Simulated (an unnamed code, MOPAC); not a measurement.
Dissociation curve of BN, triplet.

Methods: NEVPT4(SD) = FIC NEVPT4(SD) on CASSCF(8,8)/def2-SVP, frozen core (unnamed code); PM6, unrestricted, heats of formation (MOPAC); FCI = full CI/def2-SVP, frozen core in the unnamed code.

Energies relative to the lowest point of each curve near equilibrium, in kcal/mol:

```json
[
 {"R / Å": "1.12", "NEVPT4(SD)": "46.4", "PM6": "32.0"},
 {"R / Å": "1.18", "NEVPT4(SD)": "21.0", "PM6": "14.0"},
 {"R / Å": "1.23", "NEVPT4(SD)": "8.6", "PM6": "5.2"},
 {"R / Å": "1.28", "NEVPT4(SD)": "2.0", "PM6": "0.8"},
 {"R / Å": "1.32", "NEVPT4(SD)": "0.0", "PM6": "0.0"},
 {"R / Å": "1.36", "NEVPT4(SD)": "0.1", "PM6": "1.1"},
 {"R / Å": "1.40", "NEVPT4(SD)": "1.9", "PM6": "3.9"},
 {"R / Å": "1.44", "NEVPT4(SD)": "5.0", "PM6": "7.8"},
 {"R / Å": "1.53", "NEVPT4(SD)": "15.0", "PM6": "19.6"},
 {"R / Å": "1.61", "NEVPT4(SD)": "25.7", "PM6": "31.7"}
]
```

Problem. What does FCI give at the same points?

Solution. 1.12: 46.5; 1.18: 21.1; 1.23: 8.7; 1.28: 2.1; 1.32: 0.0; 1.36: 0.1; 1.40: 1.8; 1.44: 4.9; 1.53: 14.8; 1.61: 25.5 (kcal/mol).

The scan ran from 1.05 to 5.31 Å; beyond the distances shown full CI changes its symmetry label.
